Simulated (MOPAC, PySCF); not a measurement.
CF$_{3}$I, SMILES `FC(F)(F)I`, neutral singlet in the gas phase. 

Cartesian coordinates (Å):
SMILES: FC(F)(F)I
```xyz
5

F     -0.6254     1.1892    -0.3702
C     -0.1543    -0.0006     0.0005
F     -0.6147    -0.2761     1.2200
F     -0.6183    -0.9206    -0.8441
I      2.0127     0.0081    -0.0061
```
Charge 0, spin multiplicity 1.

All levels are single points at this geometry (B3LYP-D3(BJ)/def2-TZVP); Pople sets use spherical d functions. Orbital energies aren't observables, and empty levels follow the basis.

M06-2X/6-31G* (LANL2DZ on I) in PySCF gives HOMO (eV) = -9.19.

Task: Estimate the HOMO (eV) from each of these levels: PBE-D3(BJ)/def2-TZVP in PySCF; ωB97X-D3(BJ)/def2-TZVP in PySCF; B3LYP/6-311+G** (LANL2DZ on I) in PySCF; B3LYP/6-31G* (LANL2DZ on I) in PySCF; B3LYP/LANL2DZ in PySCF; BP86/6-31G* (LANL2DZ on I) in PySCF; PBE/6-31G* (LANL2DZ on I) in PySCF; SVWN5/6-31G* (LANL2DZ on I) in PySCF; HF/6-31G* (LANL2DZ on I) in PySCF; AM1 in MOPAC; PM3 in MOPAC; PM6 in MOPAC.

Result: 
```csv
level,HOMO (eV)
PBE-D3(BJ)/def2-TZVP in PySCF,-7.02
ωB97X-D3(BJ)/def2-TZVP in PySCF,-10.67
B3LYP/6-311+G** (LANL2DZ on I) in PySCF,-8.17
B3LYP/6-31G* (LANL2DZ on I) in PySCF,-7.93
B3LYP/LANL2DZ in PySCF,-8.32
BP86/6-31G* (LANL2DZ on I) in PySCF,-7.02
PBE/6-31G* (LANL2DZ on I) in PySCF,-6.90
SVWN5/6-31G* (LANL2DZ on I) in PySCF,-7.01
HF/6-31G* (LANL2DZ on I) in PySCF,-10.96
AM1 in MOPAC,-11.71
PM3 in MOPAC,-10.18
PM6 in MOPAC,-10.91
```
